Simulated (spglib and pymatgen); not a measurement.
Space group Fm-3m (No. 225); a = b = c = 8.532 Å, α = β = γ = 90.00°

```tsv
atom	site	symmetry	x	y	z
Ba	8c	-43m	0.2500	0.2500	0.2500
Dy	4b	m-3m	0.5000	0.5000	0.5000
Ta	4a	m-3m	0.0000	0.0000	0.0000
O	24e	4m.m	0.0000	0.0000	0.2359
```

Q: Do the factor-group analysis of the Γ-point phonons.

A: Point group m-3m, 10 atoms in the primitive cell, 30 modes. Γ = A1g + Eg + T1g + 2T2g + 5T1u + T2u. Acoustic: T1u. IR active: 4T1u. Raman active: A1g + Eg + 2T2g. Silent: T1g + T2u. (Labels as in phonopy's character tables, standard setting.)

Structure: Materials Project mp-1206435, relaxed with DFT. By spglib and pymatgen, symprec 0.01 Å.
